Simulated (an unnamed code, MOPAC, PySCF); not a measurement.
Constitutional and geometric isomers with formula C2H3BO. All species are isolated molecules in the gas phase. One relaxed conformer stands for each flexible species; it need not be the lowest. Strings in code marks are SMILES.

Quantity: electronic energy of isomers of C2H3BO relative to `C=CB=O`, in eV. The restricted reference of `C=CB=O`, `C=C=BO` and `B=C=CO` is unstable towards unrestricted orbitals. Semi-empirical values (MOPAC) are differences of heats of formation.

Level 1: frozen-core CCSD(T)/cc-pVTZ // PBE-D3(BJ)/def2-TZVP (unnamed code)
Level 2: PBE-D3(BJ)/def2-TZVP (PySCF)
Level 3: SVWN5/6-31G* // PBE-D3(BJ)/def2-TZVP (PySCF)
Level 4: PM6 // PBE-D3(BJ)/def2-TZVP (MOPAC)

| species | level 2 | level 3 | level 4 |
|---|---|---|---|
| `C=C=BO` | 2.15 | 2.21 | 2.47 |
| `OB1C=C1` (H–O–B–C torsion 180°) | 1.20 | 1.12 | 1.79 |
| `B=C=CO` | 3.38 | 3.42 | 3.69 |
| `B=CC=O` | 2.91 | 2.95 | 3.08 |
| `BOC#C` | 2.84 | 2.74 | 2.68 |

Q: What does level 1 give for each, and how far do the other levels lie from it on average?

A: 
- `C=C=BO`: 2.32
- `OB1C=C1` (H–O–B–C torsion 180°): 1.28
- `B=C=CO`: 3.71
- `B=CC=O`: 3.19
- `BOC#C`: 2.80
Mean absolute difference from level 1, which has limits of its own, over these rows (drawn at random from the members that have all these levels): level 2 0.179 eV, level 3 0.171 eV, level 4 0.185 eV.
